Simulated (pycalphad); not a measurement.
An equivalent pycalphad script:

```python
from pycalphad import Database, equilibrium, calculate, variables as v
import numpy as np
db = Database('COST507.tdb')
comps = ['MG', 'AL', 'CU', 'CR', 'VA']
phases = ['AL11CR2', 'AL13CR2', 'AL4CR', 'AL8CR5_H', 'AL8CR5_L', 'AL9CR4_H', 'AL9CR4_L', 'ALCR2', 'ALCU_DELTA', 'ALCU_EPSILON', 'ALCU_ETA', 'ALCU_PRIME', 'ALCU_THETA', 'ALCU_ZETA', 'ALMG_BETA', 'ALMG_EPS', 'ALMG_GAMMA', 'BCC_A2', 'CUMG2', 'FCC_A1', 'GAMMA_D83', 'GAMMA_H', 'HCP_A3', 'LAVES_C15', 'LAVES_C36', 'LIQUID', 'QPHASE', 'SPHASE', 'TAU', 'VPHASE']
eq = equilibrium(db, comps, phases, {v.X('AL'): 0.0049, v.X('CU'): 0.2, v.X('CR'): 0.0035, v.T: np.arange(1650, 349, -25), v.P: 101325, v.N: 1}, output=['HM', 'SM'])
```

Source of the numbers: pycalphad with the COST 507 light-alloy database (1999); pressure 1 atm. No gas phase is included, though pure Mg would boil below 1650 K. The database dates from 1999; later assessments differ in places, in temperatures and in the compounds included. The system is extrapolated from its subsystems; higher-order compounds may be missing. Phase fractions are per mole of atoms. Kinetics are ignored, which matters at the lower temperatures.

Results at three of the temperatures:

```
T = 1550.00 K, P = 101325 Pa, N = 1 mol of atoms
G = -102949 J/mol, H = 42820 J/mol, S = 94.04 J/(mol K)  (SER reference)
chemical potentials (J/mol): Mg -96737, Al -160816, Cu -126653, Cr -72408
phase             fraction      x(Mg)      x(Al)      x(Cu)      x(Cr)
LIQUID              0.9980     0.7932     0.0049     0.2004     0.0015
BCC_A2              0.0020   3.95e-05     0.0283   1.09e-08     0.9716
```

```
T = 575.00 K, P = 101325 Pa, N = 1 mol of atoms
G = -27086 J/mol, H = 1453 J/mol, S = 49.63 J/(mol K)  (SER reference)
chemical potentials (J/mol): Mg -21396, Al -51740, Cu -49151, Cr -18809
phase             fraction      x(Mg)      x(Al)      x(Cu)      x(Cr)
CUMG2               0.5728     0.6667       none     0.3333       none
HCP_A3              0.4033     0.9998   0.000175   3.51e-05   1.47e-05
LAVES_C15           0.0196     0.3339     0.2046     0.4615    2.5e-05
BCC_A2              0.0043    5.7e-05     0.1897      1e-14     0.8102
```

```
T = 450.00 K, P = 101325 Pa, N = 1 mol of atoms
G = -21284 J/mol, H = -1944 J/mol, S = 42.98 J/(mol K)  (SER reference)
chemical potentials (J/mol): Mg -15553, Al -43818, Cu -43531, Cr -14611
phase             fraction      x(Mg)      x(Al)      x(Cu)      x(Cr)
CUMG2               0.5799     0.6667       none     0.3333       none
HCP_A3              0.4001     1.0000   3.03e-05   1.74e-06    8.6e-06
LAVES_C15           0.0148     0.3334     0.2128     0.4538   8.84e-06
ALCR2               0.0052       none     0.3333       none     0.6667
```

Changes of the phase set, refined by bisection:

```csv
T (K),phases above,phases below
788.8,bcc + liquid,bcc + CUMG2 + liquid
757.0,bcc + CUMG2 + liquid,bcc + CUMG2 + hcp + liquid
754.3,bcc + CUMG2 + hcp + liquid,bcc + CUMG2 + hcp + LAVES_C15
511.1,bcc + CUMG2 + hcp + LAVES_C15,ALCR2 + CUMG2 + hcp + LAVES_C15
```

Database names, with the compositions (at.%) that they take in these runs: CUMG2: Mg 67 Cu 33; LAVES_C15: Cu 45-47 Mg 33 Al 19-22; ALCR2: Cr 67 Al 33. BCC_A2 is bcc; HCP_A3 is hcp. An entry "none" or "no" means that the model of the phase leaves that element out.
